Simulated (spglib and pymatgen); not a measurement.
Simulated powder pattern, Cu Kα1, λ = 1.54056 Å (kinematic, ideal powder, no thermal factors, no anomalous dispersion; the 14 strongest lines at most, above 1 %, up to 2θ = 90°):

```csv
2θ (°),I/Imax (%)
6.38,38
12.79,34
22.57,25
24.35,34
25.74,18
27.60,41
31.79,59
31.90,100
41.35,30
45.58,30
51.19,18
54.82,21
56.70,39
73.97,17
```

Task: To which candidate does the pattern belong?
(A) SrBi2(B2O5)2, P-1 (No. 2), a = 6.8560 Å, b = 7.0360 Å, c = 9.9035 Å, α = 96.01°, β = 108.93°, γ = 101.63°
(B) Sr2V3BiO11, P-1 (No. 2), a = 7.0946 Å, b = 7.1298 Å, c = 10.3786 Å, α = 99.23°, β = 95.93°, γ = 92.90°
(C) KSr(BiO3)2, I-42m (No. 121), a = b = 5.9915 Å, c = 8.7185 Å, α = β = γ = 90.00°
(D) SrBi3Cl3O4, I4mm (No. 107), a = b = 3.9774 Å, c = 27.6645 Å, α = β = γ = 90.00°

Result: D, SrBi3Cl3O4, I4mm (No. 107), a = b = 3.9774 Å, c = 27.6645 Å, α = β = γ = 90.00°

Other candidates: KSr(BiO3)2, DFT-relaxed, Materials Project mp-1223282; SrBi2(B2O5)2, DFT-relaxed, Materials Project mp-559364; Sr2V3BiO11, DFT-relaxed, Materials Project mp-556533.

Coordinates from mp-1218398 of the Materials Project (computed, not measured). Worked out with spglib and pymatgen to 0.01 Å.
